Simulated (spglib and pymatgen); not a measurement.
Simulated powder pattern, Co Kα, λ = 1.79026 Å (kinematic, ideal powder, no thermal factors, no anomalous dispersion; the 14 strongest lines at most, above 1 %, up to 2θ = 90°):

| 2θ (°) | I/Imax (%) |
|---|---|
| 41.48 | 13 |
| 41.67 | 19 |
| 41.91 | 15 |
| 43.13 | 23 |
| 44.66 | 100 |
| 50.22 | 22 |
| 52.78 | 14 |
| 55.77 | 50 |
| 57.81 | 31 |
| 60.06 | 21 |
| 63.64 | 11 |
| 63.68 | 18 |
| 86.47 | 16 |
| 89.66 | 15 |

Question: Which structure gives this pattern?
A) YNi5Ge3, Pnma (No. 62), a = 18.9428 Å, b = 3.8278 Å, c = 6.7875 Å, α = β = γ = 90.00°
B) CeYNi4, F-43m (No. 216), a = b = c = 7.1812 Å, α = β = γ = 90.00°
C) Y2InGe2, P4/mbm (No. 127), a = b = 7.4341 Å, c = 4.1641 Å, α = β = γ = 90.00°
D) Y2AlNi2, Immm (No. 71), a = 4.1694 Å, b = 5.3788 Å, c = 8.3165 Å, α = β = γ = 90.00°

Answer: A, YNi5Ge3, Pnma (No. 62), a = 18.9428 Å, b = 3.8278 Å, c = 6.7875 Å, α = β = γ = 90.00°

Other candidates: Y2AlNi2, DFT-relaxed, Materials Project mp-604516; Y2InGe2, DFT-relaxed, Materials Project mp-1206898; CeYNi4, DFT-relaxed, Materials Project mp-1226560.

Structure: Materials Project mp-21806, relaxed with DFT. By spglib and pymatgen, symprec 0.01 Å.
